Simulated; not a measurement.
DFT, PBE, plane waves, the program's default PAW files: Cu(100) slab of 4 layers, 1x1, N adatom, atoms displaced (Cu4N), unrelaxed, 5 atoms. Basis and mesh were picked for this test and aren't claimed converged.

```json
{
  "cell": "2.56, 2.56, 27.02 Å; 90, 90, 90°",
  "distance_to_the_nearest_atom": "2.08 to 2.56 Å",
  "task": "single point",
  "k mesh": "10×10×1",
  "hamiltonian.xc": "pbe",
  "kind_of_files": "paw",
  "scf.occupations.method": "fermi_dirac",
  "scf.occupations.width": "0.05 eV",
  "scf.initial_density.chi_scale": "0.1",
  "output.forces": "true",
  "binding of workers (--pin)": "off",
  "k-point pools (--kpoint-pools)": "1",
  "memory maximum (--max-ram)": "8GiB",
  "accuracy": "medium (default)",
  "basis.precision": "auto (default)",
  "basis.xc_grid": "2 (default)",
  "scf.eigensolver.kind": "auto (default)",
  "scf.convergence.dr2_threshold": "1e-07 (default)",
  "scf.lower_state_search": "light (default)",
  "k-points after symmetry": "52",
  "bands_at_the_start": "47",
  "electrons": "81",
  "plane waves at Γ": "3471",
  "cutoff (eV)": "420",
  "FFT grid": "18×18×192",
  "symmetry_operations": "1"
}
```

Settings of this run: scf.mixing.algorithm = broyden, scf.mixing.preconditioner = kerker; 4 threads.

```
iteration  dr2 (eV)     Hψ
---------  --------  -----
1            6.64e3  20525
2            5.73e2  17887
3            2.71e2  16393
4            1.55e2  10860
5            8.93e1   7344
6            2.81e1   6900
7            2.29e1   5933
8            4.90e1   6573
9            9.23e1   6110
10           3.27e0   5981
11           1.99e1   7078
12           1.85e1   4348
13           1.69e1   4372
14           8.13e0   4731
…                 …      …
39          1.93e-2   2807
40          4.24e-2   3962
41          1.40e-2   3769
42          1.37e-2   2785
43          1.21e-2   2688
44          1.76e-2   2770
45          1.04e-2   2641
46          1.22e-2   2783
…                 …      …
69          4.35e-3   3744
70          1.20e-3   3890
71          9.49e-4  16960
72          2.93e-4  17281
73          3.35e-5   9526
74          2.54e-7   5641
75          6.81e-9   9729
76          6.80e-9  10577
```

It converged after 76 SCF iterations (all cycles of the run, searches included).

Question: The cycle is slow. Which setting should be changed?

Answer: This is not unique; one that fits is scf.mixing.preconditioner = none (34 SCF iterations (all cycles of the run, searches included)) or scf.mixing.preconditioner = auto (default) (38 SCF iterations (all cycles of the run, searches included)), all else kept. The other changes of this size gave: scf.mixing.algorithm = auto (default) (97). With more settings changed, the fewest of all runs of this system: scf.mixing.preconditioner = auto (default), scf.mixing.beta = 0.3 (18). The first change moves the result by: energy under 0.001 meV/atom, forces (largest component) 0.26 meV/Å. Counts are of single runs.

Keys are those of the program.
